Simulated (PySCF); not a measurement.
Gas-phase reaction: 3 SiH + 5 CH4 + (CH3)3Si ⇌ 4 (CH3)2SiH2

Computed with PySCF and rigid-rotor harmonic-oscillator thermochemistry at 1 bar. † marks an energy on the PBE0/def2-TZVP geometry and frequencies. MP2 freezes the core. Open shells (unrestricted): SiH (multiplicity 2), (CH3)3Si (multiplicity 2); the rest are closed-shell singlets. Spin-orbit splitting is ignored; it lowers the true energy and changes the entropy of SiH. (CH3)3Si: computed as isolated molecules; such fragments, hydroxides, amides, oligomers or adducts are transient or little studied in the gas. MP2 isn't extrapolated to the basis-set limit.

MP2/def2-TZVPP† gives ΔH°(298 K) = -1160 kJ.

Problem. What do M06-2X/def2-TZVP†, PBE/def2-TZVP†, r2SCAN/def2-TZVP† give?

Solution. M06-2X/def2-TZVP†: -1114 kJ; PBE/def2-TZVP†: -1081 kJ; r2SCAN/def2-TZVP†: -1140 kJ. For scale, ΔH°(298 K) is -1160 kJ at this level, -1143 kJ at ωB97M-V/def2-TZVP†, and runs from -1285 to -857 kJ over the 19 levels computed.
